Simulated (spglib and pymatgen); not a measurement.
Simulated powder pattern, Co Kα, λ = 1.79026 Å (kinematic, ideal powder, no thermal factors, no anomalous dispersion; the 14 strongest lines at most, above 1 %, up to 2θ = 90°):

| 2θ (°) | I/Imax (%) |
|---|---|
| 25.62 | 10 |
| 38.66 | 100 |
| 39.35 | 21 |
| 39.85 | 31 |
| 40.01 | 25 |
| 41.99 | 25 |
| 44.91 | 16 |
| 45.52 | 18 |
| 57.75 | 12 |
| 59.27 | 13 |
| 67.62 | 12 |
| 71.56 | 10 |
| 78.94 | 14 |
| 81.46 | 11 |

Pick the candidate that matches the pattern.
(A) YSi, Cmcm (No. 63), a = 4.2866 Å, b = 10.5676 Å, c = 3.8337 Å, α = β = γ = 90.00°
(B) Y3Tl5, Cmcm (No. 63), a = 9.9936 Å, b = 8.1332 Å, c = 10.5066 Å, α = β = γ = 90.00°
(C) YN, Fm-3m (No. 225), a = b = c = 4.8967 Å, α = β = γ = 90.00°
(D) Y3Ge5, Fdd2 (No. 43), a = 5.7688 Å, b = 17.3692 Å, c = 13.7398 Å, α = β = γ = 90.00°

B, Y3Tl5, Cmcm (No. 63), a = 9.9936 Å, b = 8.1332 Å, c = 10.5066 Å, α = β = γ = 90.00°

Other candidates: Y3Ge5, DFT-relaxed, Materials Project mp-17118; YSi, DFT-relaxed, Materials Project mp-9972; YN, DFT-relaxed, Materials Project mp-2114.

Coordinates from mp-1207757 of the Materials Project (computed, not measured). Worked out with spglib and pymatgen to 0.01 Å.
